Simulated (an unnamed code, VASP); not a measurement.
# Cross-check of GaAs between VASP and the unnamed code

Wanted: the spread between two codes on one cell, functional and k mesh.

Calculated with the unnamed code; plane waves, with VASP 6.6.1 beside it; single point at PBEsol and single point at LDA.

### Step 1. The structure

It takes space group F-43m (No. 216, cubic). Conventional cell: a = 5.654 Å, b = 5.654 Å, c = 5.654 Å, α = 90.00°, β = 90.00°, γ = 90.00°. Nearest to As lie 4 Ga at 2.45 Å. Nearest to Ga lie 4 As at 2.45 Å. Farther neighbours are not listed.

### Step 2. The unnamed code: single point, PBEsol

The unnamed code runs on its default PAW (the set named soft_2) files.

With cell and atoms fixed, the geometry can't cause a difference; cores, projectors, grids and the points listed under the comparison can.

The input, input.yaml:

```yaml
crystal:
  lattice:
    - [3.99776961, 0.0, 0.0]
    - [0.0, 3.99776961, 0.0]
    - [0.0, 0.0, 5.6537]
  atoms:
    - { symbol: As, position: [0.5, 0.0, 0.75] }
    - { symbol: As, position: [0.0, 0.5, 0.25] }
    - { symbol: Ga, position: [0.0, 0.0, 0.0] }
    - { symbol: Ga, position: [0.5, 0.5, 0.5] }
hamiltonian:
  xc: pbesol
  pseudopotentials: { kind: paw }
kpoints:
  mp_grid: { grid: [6, 6, 4] }
scf:
  occupations: { method: gaussian, width: 0.05 }
  n_extra_bands: 5
output:
  forces: true
  stress: true
  eigenvalues: true
```

On the command line:

```bash
dft run input.yaml --threads 2 --pin off --max-ram 4608MiB --backend cpu --events-out ev --progress --plain --runs-dir out
```

Numbers of over 12 decimals in the logs are rounded to 6 here.

Output:

```text
scf.n_extra_bands = 5 over 28 filled bands (N_el = 56.0): the run solves 33 bands
Engine: dft, aarch64-unknown-linux-gnu
Pseudopotentials: kind: paw
Pseudopotential: As, paw, valence charge 15, recommended cutoff 420 eV (normal), As.paw
Pseudopotential: Ga, paw, valence charge 13, recommended cutoff 420 eV (normal), Ga.paw
Functional definition: PBEsol
  exchange = pbesol_x
  correlation = pbesol_c
Crystal: 4 atoms, lattice volume = 90.358 Å³
Basis set: ecut = 420 eV, 1787 PW (Γ), exchange–correlation on 54×54×80 points (8 copies of the dense FFT grid, shifted against one another)
Bands: 33, of which v1, the nominal top of the filled ones, is band 28 counted from 1 (27 counted from 0)
Symmetry: 16 space group operations
Space group: F-43m (ITA 216), of the structure as read, at distance tolerance 4.5e-5 Å
k-points: 30 of 144 (time reversal used)
Non-local potential: As, projectors of the file, l = 0: 2, l = 1: 2, l = 2: 3, l = 3: 1
Non-local potential: Ga, projectors of the file, l = 0: 2, l = 1: 2, l = 2: 3, l = 3: 1
PAW form: soft (Blöchl's): semilocal exchange-correlation on the pseudo side does not see the compensation charge
PAW frozen core: As, regenerated for the run's functional, and the local potential with it (the file was generated under x = pbe(κ = 0.804, μ = 0.219515), c = pbe(β = 0.066725))
PAW frozen core: Ga, regenerated for the run's functional, and the local potential with it (the file was generated under x = pbe(κ = 0.804, μ = 0.219515), c = pbe(β = 0.066725))
PAW one-centre angular grid: As, 590 points (default); XC on 64 Gauss nodes
PAW one-centre angular grid: Ga, 590 points (default); XC on 64 Gauss nodes
Initial density: superposition of atomic densities (neutral atoms: chi_scale 0, normalization atom), corrected by the library's trained network
Initial wavefunctions: pseudopotential atomic-orbital guess
Functional: x = pbesol(κ = 0.804, μ = 0.123457), c = pbesol(β = 0.046)
SCF iter   1: F=—  HF=-17113.707284 eV  |F-HF|=—  |Δ(HF+E_count)|=         —  Δρ=3.18e-3  dr2=1.49e-2  ethr=1.77e-3  ⟨swp⟩=5.9  Hψ=3624  notcnv=0
preconditioner: auto → Resta (q_TF=auto, 2.519 Å⁻¹)  ε∞=3.7  [insulator: Δε(μ)=0.429 eV  Ē_g=14.228 eV  σ=0.050 eV  W_gap=1.00  n_scr=28 (ndim 8)  ℏωp=23.4 eV  f_vac=0.090  D(μ)=0.00/eV (n_scr^D=0)  ε∞_Penn≈3.7]
SCF iter   2: F=—  HF=-17113.701032 eV  |F-HF|=—  |Δ(HF+E_count)|=   6.25e-3  Δρ=1.69e-3  dr2=3.94e-3  ethr=2.66e-5  ⟨swp⟩=2.4  Hψ=1938  notcnv=0  defer=11
SCF iter   3: F=—  HF=-17113.700572 eV  |F-HF|=—  |Δ(HF+E_count)|=   4.61e-4  Δρ=5.89e-4  dr2=4.66e-4  ethr=7.04e-6  ⟨swp⟩=2.0  Hψ=1499  notcnv=0  defer=11
SCF iter   4: F=—  HF=-17113.700582 eV  |F-HF|=—  |Δ(HF+E_count)|=   1.08e-5  Δρ=2.62e-4  dr2=1.02e-4  ethr=8.32e-7  ⟨swp⟩=2.0  Hψ=1501  notcnv=0  defer=11
SCF iter   5: F=—  HF=-17113.700579 eV  |F-HF|=—  |Δ(HF+E_count)|=   2.90e-6  Δρ=1.32e-4  dr2=1.49e-5  ethr=1.82e-7  ⟨swp⟩=2.0  Hψ=1501  notcnv=0  defer=11
SCF iter   6: F=—  HF=-17113.700594 eV  |F-HF|=—  |Δ(HF+E_count)|=   1.41e-5  Δρ=2.14e-5  dr2=3.08e-7  ethr=2.66e-8  ⟨swp⟩=2.0  Hψ=1501  notcnv=0  defer=11
SCF iter   7: F=-17113.700594 eV  HF=-17113.700594 eV  |F-HF|=1.49e-8  |Δ(HF+E_count)|=   6.51e-7  Δρ=5.85e-6  dr2=2.18e-8  ethr=1.79e-10  ⟨swp⟩=8.0  Hψ=4416  notcnv=0
SCF 1 converged in 7 iterations: F = -17113.700594 eV  dr2 = 2.18e-8
  greatest PAW one-centre occupation: 0.999 electrons in one spin orbital (limit 2), on the As atom at site 1 (counted from 0), in its partial waves of l = 2
SCF converged after 7 iterations
Free energy (F): -17113.700594 eV
Harris-Foulkes:  -17113.700594 eV  (|F-HF|=1.49e-8)
Internal energy: -17113.700594 eV  (E = F + TS)
E sigma→0 (E₀):  -17113.700594 eV
Fermi energy:    8.275878 eV
--- Per-component energies (eV) ---
  E_band       = -632.359798
  E_kinetic    = 438.884889
  E_local      = -7837.874649  (includes V_loc(G=0)·N_el)
  E_nonlocal   = -484.534309
  E_hartree    = 3943.671209
  E_xc         = -294.502896
  E_vxc        = -274.892638  (∫ρ·V_xc dr)
  E_paw        = -7485.547799  (= ΣΔE_a)
  E_vpaw       = -361.274200  (= ΣTr[D̂ρ^β])
  E_aug_tail   = -0.000280  (compensation charges beyond the density's cutoff)
  E_ewald      = -5397.455572
  E_core_change = 3.658813  (= ΣΔE_core)
  E_smearing   = -0.000000  (= −TS)
  E_closure    = 0.000000  (closes the sum)
  Σ components = -17113.700594   (vs F -17113.700594, Δ=0.00e0)
--- Forces (eV/Å), atoms counted from 1 ---
  atom   1  As     0.00000000     0.00000000     0.00000000
  atom   2  As     0.00000000     0.00000000    -0.00000000
  atom   3  Ga    -0.00000000    -0.00000000    -0.00000000
  atom   4  Ga    -0.00000000     0.00000000    -0.00000000
  max |Σ_I F_I| component: 6.85e-17 eV/Å
--- Stress (GPa, compression-positive) ---
        0.255613       0.000000      -0.000000
        0.000000       0.255613      -0.000000
       -0.000000       0.000000       0.022077
  P = ⅓ Tr σ = 0.1778 GPa (1.778 kbar)
--- Band table (eV; the first three rows and the last of 30) ---
  k-point 0: bands = [... 24 lower, 5.3601, 8.0512, 8.0529, 8.0529, 8.4933, 9.4067, 9.6321, 11.7509, ... 1 higher]
  k-point 1: bands = [... 24 lower, 5.6176, 6.0332, 7.3895, 7.3895, 9.4227, 10.2595, 10.3693, 11.0784, ... 1 higher]
  k-point 2: bands = [... 24 lower, 6.3513, 6.3513, 6.3513, 6.3513, 9.9578, 9.9578, 11.2475, 11.2475, ... 1 higher]
  k-point 29: bands = [... 24 lower, 4.4844, 4.4844, 4.6748, 4.6748, 12.6465, 12.6465, 12.6818, 12.6818, ... 1 higher]
```

Elapsed: 4.1 s, on 2 threads of Arm Neoverse V2, shared host; peak memory 0.35 GiB.

In the SCF lines HF is the Harris–Foulkes energy and dr2 the Hartree energy of the density residual, in eV; the loop may stop once dr2 is under the threshold and the program's other checks hold. Hψ counts applications of the Hamiltonian.

The run ends at a pressure of 0.18 GPa.

### Step 3. VASP: single point, PBEsol

The same cell, functional, mesh and smearing now go to VASP, with its own data sets and cutoff.

Lines of VASP's logs that name or quote its potential files are left out.

The input, INCAR:

```
SYSTEM = GaAs
PREC = Accurate
ENCUT = 400
EDIFF = 1E-05
NELM = 100
ISMEAR = 0
SIGMA = 0.05
LREAL = .FALSE.
ALGO = Normal
GGA = PS
NBANDS = 24
LORBIT = 11
LWAVE = .FALSE.
LCHARG = .FALSE.
KPAR = 8
```

The input, POSCAR:

```
GaAs
1.0
    3.9977696100      0.0000000000      0.0000000000
    0.0000000000      3.9977696100      0.0000000000
    0.0000000000      0.0000000000      5.6537000000
As Ga
2 2
Direct
    0.5000000000      0.0000000000      0.7500000000
    0.0000000000      0.5000000000      0.2500000000
    0.0000000000      0.0000000000      0.0000000000
    0.5000000000      0.5000000000      0.5000000000
```

The input, KPOINTS:

```
Automatic mesh
0
Gamma
6 6 4
0 0 0
```

Potentials, in the order of the species: As and Ga_d (PBE family, release 64).

On the command line:

```bash
mpirun -np 8 vasp_std
```

Output:

```text
[banner, memory and clock lines left out]
running    8 mpi-ranks, on    1 nodes
 distrk:  each k-point on    1 cores,    8 groups
 distr:  one band on    1 cores,    1 groups

 POSCAR found type information on POSCAR AsGa
 POSCAR found :  2 types and       4 ions
|                                                                             |
|           W    W    AA    RRRRR   N    N  II  N    N   GGGG   !!!           |
|           W    W   A  A   R    R  NN   N  II  NN   N  G    G  !!!           |
|           W    W  A    A  R    R  N N  N  II  N N  N  G       !!!           |
|           W WW W  AAAAAA  RRRRR   N  N N  II  N  N N  G  GGG   !            |
|           WW  WW  A    A  R   R   N   NN  II  N   NN  G    G                |
|           W    W  A    A  R    R  N    N  II  N    N   GGGG   !!!           |
|                                                                             |
|     For optimal performance we recommend to set                             |
|       NCORE = 2 up to number-of-cores-per-socket                            |
|     NCORE specifies how many cores store one orbital (NPAR=cpu/NCORE).      |
|     This setting can greatly improve the performance of VASP for DFT.       |
|     The default, NCORE=1 might be grossly inefficient on modern             |
|     multi-core architectures or massively parallel machines. Do your        |
|     Unfortunately you need to use the default for GW and RPA                |
|     calculations (for HF NCORE is supported but not extensively tested      |
|     yet).                                                                   |
|                                                                             |

|                                                                             |
|               ----> ADVICE to this user running VASP <----                  |
|                                                                             |
|     You enforced a specific xc type in the INCAR file but a different       |
|     [... a line on the potential file left out ...]
|     I HOPE YOU KNOW WHAT YOU ARE DOING!                                     |
|                                                                             |

 LDA part: xc-table for (Slater+PW92), standard interpolation
 POSCAR, INCAR and KPOINTS ok, starting setup
 FFT: planning ... GRIDC
 FFT: planning ... GRID_SOFT
 FFT: planning ... GRID
 WAVECAR not read
 entering main loop
       N       E                     dE             d eps       ncg     rms          rms(c)
DAV:   1     0.205621603320E+03    0.20562E+03   -0.15410E+04  1496   0.182E+03
DAV:   2     0.290509546059E+01   -0.20272E+03   -0.19768E+03  1592   0.390E+02
DAV:   3    -0.180368959673E+02   -0.20942E+02   -0.20843E+02  1776   0.108E+02
DAV:   4    -0.185539601275E+02   -0.51706E+00   -0.51682E+00  1664   0.192E+01
DAV:   5    -0.185640037549E+02   -0.10044E-01   -0.10038E-01  1776   0.238E+00    0.416E+00
DAV:   6    -0.182255639293E+02    0.33844E+00   -0.58334E-01  2080   0.121E+01    0.236E+00
DAV:   7    -0.181641178579E+02    0.61446E-01   -0.23941E-01  1920   0.316E+00    0.754E-01
DAV:   8    -0.181615090987E+02    0.26088E-02   -0.40113E-02  1752   0.263E+00    0.168E-01
DAV:   9    -0.181615373723E+02   -0.28274E-04   -0.50669E-03  1792   0.124E+00    0.586E-02
DAV:  10    -0.181615555918E+02   -0.18220E-04   -0.61592E-04  1680   0.260E-01    0.273E-02
DAV:  11    -0.181616110317E+02   -0.55440E-04   -0.14236E-04  1856   0.881E-02    0.108E-02
DAV:  12    -0.181616102749E+02    0.75673E-06   -0.13805E-05  1192   0.397E-02
   1 F= -.18161610E+02 E0= -.18161610E+02  d E =-.229403E-11
```

OUTCAR, selected parts (step 3):

```text
ion  position               nearest neighbor table
   1  0.500  0.000  0.750-   3 2.45   4 2.45   4 2.45   3 2.45
   2  0.000  0.500  0.250-   3 2.45   4 2.45   3 2.45   4 2.45
   3  0.000  0.000  0.000-   1 2.45   2 2.45   2 2.45   1 2.45
   4  0.500  0.500  0.500-   1 2.45   2 2.45   1 2.45   2 2.45

  LATTYP: Found a simple tetragonal cell.
 ALAT       =     3.9977696100
 C/A-ratio  =     1.4142135619

 Subroutine GETGRP returns: Found  8 space group operations
 (whereof  8 operations were pure point group operations)

The static configuration has the point symmetry D_2d.

 Found     30 irreducible k-points:

   k-points           NKPTS =     30   k-points in BZ     NKDIM =     30   number of bands    NBANDS=     24

   dimension x,y,z NGX =    28 NGY =   28 NGZ =   40
   dimension x,y,z NGXF=    56 NGYF=   56 NGZF=   80

   ENCUT  =  400.0 eV  29.40 Ry    5.42 a.u.   6.52  6.52  9.22*2*pi/ulx,y,z

   NELECT =      36.0000    total number of electrons

 k-points in reciprocal lattice and weights: Automatic mesh
   0.00000000  0.00000000  0.00000000       0.007
   0.16666667  0.00000000  0.00000000       0.028
   0.33333333  0.00000000  0.00000000       0.028
   0.50000000  0.00000000  0.00000000       0.014
   0.16666667  0.16666667  0.00000000       0.028
   0.33333333  0.16666667  0.00000000       0.056
   0.50000000  0.16666667  0.00000000       0.028
   0.33333333  0.33333333  0.00000000       0.028
   0.50000000  0.33333333  0.00000000       0.028
[...]
0.50000000  0.33333333  0.50000000       0.028
   0.50000000  0.50000000  0.50000000       0.007

 average (electrostatic) potential at core
       1 -50.2112       2 -50.2112       3 -66.2260       4 -66.2260

 E-fermi :   4.0462

 k-point     1 :       0.0000    0.0000    0.0000
  band No.  band energies     occupation
    ...
     14       1.1078      2.00000
     15       1.1078      2.00000
     16       3.8048      2.00000
     17       3.8067      2.00000
     18       3.8067      2.00000
     19       4.2600      0.00000
     20       5.1541      0.00000
     21       5.3755      0.00000
     22       7.4934      0.00000
     23       7.4934      0.00000
    ...

 k-point     2 :       0.1667    0.0000    0.0000
  band No.  band energies     occupation
    ...
     14       0.3025      2.00000
     15       1.2998      2.00000
     16       1.7285      2.00000
     17       3.1107      2.00000
     18       3.6906      2.00000
     19       5.4438      0.00000
     20       5.6519      0.00000
     21       6.9223      0.00000
     22       7.5646      0.00000
     23       7.7051      0.00000
    ...

 k-point     3 :       0.3333    0.0000    0.0000
  band No.  band energies     occupation
    ...
     14      -0.3385      2.00000
     15      -0.2106      2.00000
     16       1.6836      2.00000
     17       1.8351      2.00000
     18       3.2763      2.00000
     19       5.9576      0.00000
     20       6.3476      0.00000
     21       8.2197      0.00000
     22       8.3440      0.00000
     23       9.3840      0.00000
    ...

  Total        0.1532101      0.1532101      0.0213027      0.0000000      0.0000000      0.0000000
  in kB        2.7166244      2.7166244      0.3777254      0.0000000      0.0000000      0.0000000
  external PRESSURE =       1.9369914 kB  Pullay stress =       0.0000000 kB

  energy-cutoff  :      400.00
  volume of cell :       90.36
      direct lattice vectors                 reciprocal lattice vectors
     3.997769610  0.000000000  0.000000000     0.250139477  0.000000000  0.000000000
     0.000000000  3.997769610  0.000000000     0.000000000  0.250139477  0.000000000
     0.000000000  0.000000000  5.653700000     0.000000000  0.000000000  0.176875321

 POSITION                                       TOTAL-FORCE (eV/Angst)
 -----------------------------------------------------------------------------------
      1.99888      0.00000      4.24027         0.000000      0.000000     -0.000000
      0.00000      1.99888      1.41342         0.000000      0.000000     -0.000000
      0.00000      0.00000      0.00000         0.000000     -0.000000     -0.000000
      1.99888      1.99888      2.82685        -0.000000     -0.000000      0.000000
 -----------------------------------------------------------------------------------
    total drift:                                0.000000      0.000000      0.000000

  FREE ENERGIE OF THE ION-ELECTRON SYSTEM (eV)
  ---------------------------------------------------
  free  energy   TOTEN  =       -18.1616102749 eV

  energy  without entropy=      -18.1616102749  energy(sigma->0) =      -18.16161027

 total charge
# of ion       s       p       d       tot
------------------------------------------
    1        1.211   1.592   0.031   2.834
    2        1.211   1.592   0.031   2.834
    3        0.883   0.804   9.994  11.681
    4        0.883   0.804   9.994  11.681
--------------------------------------------------
tot          4.188   4.792  20.051  29.031

[... 3 further parts left out ...]
```

The run ends at a pressure of 0.19 GPa.

### Step 4. Side by side

Known differences besides the potentials themselves: the data sets hold 56 valence electrons in the unnamed code (default PAW (the set named soft_2) files) and 36 in VASP; the cutoff is 420 eV in the unnamed code and 400 eV in VASP; the unnamed code makes its cores anew for this functional, VASP keeps those of its PBE data sets; VASP leaves aspherical gradient terms in its spheres out (LASPH is not set), the unnamed code keeps them. Total energies have different zeros and are not compared.

The two programs side by side:

| quantity | unnamed code | VASP | difference |
| --- | --- | --- | --- |
| pressure (GPa) | 0.18 | 0.19 | -0.02 |
| gap on the k mesh (eV) | 0.440 | 0.453 | -0.013 |

A gap on the mesh is an upper bound, since the band edges may lie between its points. The unnamed code's pressure holds a Pulay correction of 0.03 GPa; VASP's holds none.

(Part 1 of 2 ends here.)

[Lines on the potential files, build, host, timing and source positions are cut from VASP's logs without a mark.]

[Logs are printed without paths, hosts, clocks, repeated set-up lines and the standing remarks that a program may print on its own settings, such as how far it seeks lower states.]

[Hosts, paths, dates, database ids (printed as entryN), source tags and the programs' standing remarks are cut or masked in the printed files.]
